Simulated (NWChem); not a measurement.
System: C$_{2}$H$_{6}$F$_{2}$Si; SMILES [SiH2]([C@@H](C)F)F

Input file for NWChem:

```
start job
memory heap 200 mb stack 900 mb global 1100 mb
geometry units angstroms noautosym nocenter noautoz
  C     -0.862124     1.883684    -0.130146
  C      0.110939     0.765252    -0.434304
  F      1.358458     1.081625     0.094727
  Si    -0.408620    -0.906475     0.293608
  F      0.612352    -2.061182    -0.223706
  H     -1.838078     1.693911    -0.602746
  H     -0.474775     2.838513    -0.517323
  H     -1.017761     1.998643     0.954036
  H      0.233063     0.664447    -1.529373
  H     -0.339245    -0.849113     1.779065
  H     -1.777813    -1.264901    -0.175638
end
basis spherical
  C library def2-svp
  F library def2-svp
  Si library def2-svp
  H library def2-svp
end
dft
  xc pbe0
  iterations 150
end
cosmo
  do_cosmo_smd true
  solvent anisole
end
task dft energy
```

The geometry was optimised at PBE0/def2-SVP. Solvent: anisole.

Level: PBE0/def2-SVP with SMD (1 M gas to 1 M solution), gas-phase geometry. Reactions with the solvent are ignored.

Q: What results follow from this input? (PBE0/def2-SVP, SMD on the gas-phase geometry.) Quantities: solvation free energy (kcal/mol); cavity-dispersion-structure term (kcal/mol); dipole in solution (D).

A: 
```json
{
 "solvation free energy (kcal/mol)": "-3.1",
 "cavity-dispersion-structure term (kcal/mol)": "0.2",
 "dipole in solution (D)": "3.06"
}
```
